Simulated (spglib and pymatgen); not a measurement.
```cif
data_As8K12S32Sm4
_chemical_formula_sum 'K12 Sm4 As8 S32'
_space_group_name_H-M_alt 'C2/c'
_space_group_IT_number 15
_space_group_name_Hall '-C 2yc'
_cell_length_a 10.57944
_cell_length_b 19.23773
_cell_length_c 9.06354
_cell_angle_alpha 90.000
_cell_angle_beta 117.598
_cell_angle_gamma 90.000
loop_
_atom_site_label
_atom_site_type_symbol
_atom_site_symmetry_multiplicity
_atom_site_Wyckoff_symbol
_atom_site_fract_x
_atom_site_fract_y
_atom_site_fract_z
_atom_site_occupancy
K1 K 4 e 0.00000 0.00470 0.75000 1
K2 K 4 e 0.00000 0.73930 0.25000 1
K3 K 4 b 0.00000 0.50000 0.00000 1
Sm1 Sm 4 e 0.00000 0.24280 0.25000 1
As1 As 8 f 0.21850 0.12430 0.60280 1
S1 S 8 f 0.25300 0.01350 0.62800 1
S2 S 8 f 0.01210 0.14510 0.02080 1
S3 S 8 f 0.18140 0.32190 0.15560 1
S4 S 8 f 0.29820 0.17280 0.44200 1
```

Q: Which lines does a powder of this crystal give with Mo Kα radiation (λ = 0.71073 Å)?

A: Simulated powder pattern, Mo Kα, λ = 0.71073 Å (kinematic, ideal powder, no thermal factors, no anomalous dispersion; the 30 strongest lines at most, above 1 %, up to 2θ = 45°):

```
2θ (°)  d (Å)  I/Imax (%)                hkl
------  -----  ----------  -----------------
4.23    9.619          30              (020)
5.35    7.608         100           (-1 1 1)
6.61    6.165          14              (021)
8.86    4.603          18           (-2 2 1)
9.67    4.214         9.2              (220)
10.28   3.968          23              (131)
10.72   3.804         8.2           (-2 2 2)
11.00   3.706         9.7              (022)
12.15   3.357          32              (240)
12.46   3.274          11           (-3 1 2)
12.95   3.152         7.7              (112)
13.00   3.138          20           (-2 4 2)
13.24   3.082          28     (042)+(-3 3 1)
13.33   3.061         7.8              (151)
13.92   2.932          12           (-1 5 2)
14.28   2.859         7.5              (132)
16.11   2.536          18  (-2 6 2)+(-3 3 3)
16.16   2.529         7.5           (-4 2 2)
16.17   2.526         7.6              (202)
16.21   2.520         8.0              (311)
16.31   2.506         9.0              (062)
16.73   2.443         7.5              (222)
17.00   2.405         9.9              (080)
17.44   2.344          17              (400)
18.06   2.264          18           (-2 0 4)
20.14   2.033         6.9           (-5 1 3)
23.08   1.777         7.0              (192)
24.45   1.678         8.7              (480)
24.90   1.648         9.6           (-2 8 4)
25.50   1.610         9.0        (442)+(531)
```

The structure is the DFT-relaxed one (GGA, GGA+U or r2SCAN) of Materials Project entry mp-560964. (spglib and pymatgen; tolerance 0.01 Å.)
